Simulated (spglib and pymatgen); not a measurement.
Simulated powder pattern, Co Kα, λ = 1.79026 Å (kinematic, ideal powder, no thermal factors, no anomalous dispersion; the 14 strongest lines at most, above 1 %, up to 2θ = 90°):

```tsv
2θ (°)	I/Imax (%)
33.97	35
38.33	59
40.75	100
44.55	27
46.71	4.8
57.18	6.2
61.96	7.4
66.53	13
69.31	51
70.95	13
79.47	2.7
83.63	17
86.22	8.2
87.76	7.8
```

### Question
Pick the candidate that matches the pattern.
(A) HoNiO3, Pnma (No. 62), a = 5.4972 Å, b = 7.3604 Å, c = 5.1310 Å, α = β = γ = 90.00°
(B) Ho4CdNi, F-43m (No. 216), a = b = c = 13.3580 Å, α = β = γ = 90.00°
(C) Y4CdNi, F-43m (No. 216), a = b = c = 13.5432 Å, α = β = γ = 90.00°
(D) HoGa2Ni3, P-62m (No. 189), a = b = 8.6782 Å, c = 4.0281 Å, α = β = 90.00°, γ = 120.00°

### Answer
B, Ho4CdNi, F-43m (No. 216), a = b = c = 13.3580 Å, α = β = γ = 90.00°

Other candidates: HoNiO3, DFT-relaxed, Materials Project mp-18974; Y4CdNi, DFT-relaxed, Materials Project mp-1207794; HoGa2Ni3, DFT-relaxed, Materials Project mp-1224460.

The structure is the DFT-relaxed one (GGA, GGA+U or r2SCAN) of Materials Project entry mp-1212299. By spglib and pymatgen, symprec 0.01 Å.
